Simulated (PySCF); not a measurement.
Gas-phase reaction: 2 H₃SiCCH → 2 Si + C₄H₈ (trans-2-butene)

Method: PySCF energies (xtb for GFN2) plus ideal-gas RRHO corrections (1 bar). † marks an energy on the PBE0/def2-TZVP geometry and frequencies; other levels use their own. 6-31G* has spherical d functions here. Open shells (unrestricted): Si (multiplicity 3, electronic degeneracy 9); the rest are closed-shell singlets. GFN2 has no spin-polarisation term. Spin-orbit splitting is ignored; it lowers the true energy and changes the entropy of Si. B3LYP is the form with VWN-RPA correlation. The harmonic model lacks anharmonicity and excited electronic states, which grow with temperature; levels with a mode under 35 cm⁻¹ are left out. Internal rotation in C₄H₈ (trans-2-butene) is treated as a harmonic vibration of one conformer, which makes the entropy rough.

ΔH° and ΔS° at 298 K: B3LYP/6-31G* 340 kJ, 93 J/K; B3LYP/def2-TZVP† 410 kJ, 93 J/K; BLYP/def2-TZVP† 423 kJ, 93 J/K; GFN2-xTB 536 kJ, 87 J/K.

**Question.** With the heat capacities included, give log10 K (1 bar) at 500, 800, 1000, 1200, 2000 K from B3LYP/6-31G*, B3LYP/def2-TZVP†, BLYP/def2-TZVP†, GFN2-xTB.

**Answer.** 
```csv
T (K),B3LYP/6-31G*,B3LYP/def2-TZVP†,BLYP/def2-TZVP†,GFN2-xTB
500,-30.7,-38.1,-39.4,-51.6
800,-17.7,-22.3,-23.1,-31.0
1000,-13.4,-17.1,-17.8,-24.2
1200,-10.6,-13.6,-14.2,-19.7
2000,-5.0,-6.8,-7.1,-10.7
```
